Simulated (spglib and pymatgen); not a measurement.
Nb2B2Os in P4/mnc

Space group P4/mnc (No. 128); a = b = 5.9295 Å, c = 6.8976 Å, α = β = γ = 90.00°

```
atom  site  symmetry       x       y       z
----  ----  --------  ------  ------  ------
Nb      8h       m..  0.3144  0.1643  0.0000
B       8g       ..2  0.1131  0.3869  0.2500
Os      4e       4..  0.0000  0.0000  0.2790
```

In the conventional cell, repeated periodically, the B atom at (0.1131, 0.3869, 0.2500) of the first cell is replaced by Sc; no atom relaxes.

What space group results, and how do the sites split?

Monoclinic, point group 2 (order 2, from 16), Pearson symbol mS40. Geometry alone; nothing is said of energy. Sites in one of the equivalent settings:

Space group C2 (No. 5); a = b = 8.386 Å, c = 6.898 Å, α = β = γ = 90.00°

```csv
atom,site,symmetry,x,y,z
Nb,4c,1,0.4893,0.3251,0.2500
Nb,4c,1,0.0107,0.1749,0.2500
Nb,4c,1,0.1749,0.4893,0.2500
Nb,4c,1,0.3251,0.0107,0.2500
B,4c,1,0.1131,0.0000,0.0000
B,4c,1,0.3869,0.5000,0.5000
Sc,2a,2,0.0000,0.3869,0.0000
B,2b,2,0.5000,0.1131,0.5000
B,2a,2,0.0000,0.6131,0.0000
B,2b,2,0.5000,0.8869,0.5000
Os,4c,1,0.2500,0.2500,0.9710
Os,4c,1,0.2500,0.2500,0.5290
```

The structure is the DFT-relaxed one (GGA, GGA+U or r2SCAN) of Materials Project entry mp-1106338. Worked out with spglib and pymatgen to 0.01 Å.
